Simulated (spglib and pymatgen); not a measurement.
## Er₂Si₅Ni₃: one structure

```
CELL_PARAMETERS angstrom
     -4.81140     5.52262     2.80645
      4.81140    -5.52262     2.80645
      4.81140     5.52262    -2.80645
ATOMIC_POSITIONS crystal
  Er 0.63049 0.23708 0.86757
  Er 0.36951 0.76292 0.13243
  Er 0.86951 0.73708 0.60659
  Er 0.13049 0.26292 0.39341
  Si 0.75000 0.25000 0.50000
  Si 0.25000 0.75000 0.50000
  Si 0.98638 0.75000 0.23638
  Si 0.01362 0.25000 0.76362
  Si 0.51362 0.75000 0.76362
  Si 0.48638 0.25000 0.23638
  Si 0.89143 0.15083 0.04226
  Si 0.10857 0.84917 0.95774
  Si 0.60857 0.65083 0.25940
  Si 0.39143 0.34917 0.74060
  Ni 0.75000 0.75000 0.00000
  Ni 0.25000 0.25000 0.00000
  Ni 0.86649 0.38433 0.25082
  Ni 0.13351 0.61567 0.74918
  Ni 0.63351 0.88433 0.51784
  Ni 0.36649 0.11567 0.48216
```

### Question
Convert this structure to an XYZ file.

### Answer

```xyz
20
Lattice="-4.8114 5.5226 2.8064 4.8114 -5.5226 2.8064 4.8114 5.5226 -2.8064" Properties=species:S:1:pos:R:3 pbc="T T T"
Er     2.2814     6.9639     0.0000
Er     2.5300    -1.4413     2.8064
Er     2.2814     4.0813     2.8064
Er     2.5300     1.4413     0.0000
Si     0.0000     5.5226     1.4032
Si     4.8114     0.0000     1.4032
Si     0.0000     2.6109     4.2097
Si     4.8114     2.9117    -1.4032
Si     4.8114     2.9117     1.4032
Si     0.0000     2.6109     1.4032
Si    -3.3600     4.3234     2.8065
Si     8.1714     1.1992     0.0000
Si     1.4514     1.1992     2.8064
Si     3.3600     4.3234     0.0000
Ni     0.0000     0.0000     4.2097
Ni     0.0000     0.0000     1.4032
Ni    -1.1131     4.0480     2.8064
Ni     5.9245     1.4746     0.0000
Ni     3.6983     1.4746     2.8064
Ni     1.1131     4.0480     0.0000
```

Coordinates from mp-1188596 of the Materials Project (computed, not measured). By spglib and pymatgen, symprec 0.01 Å.
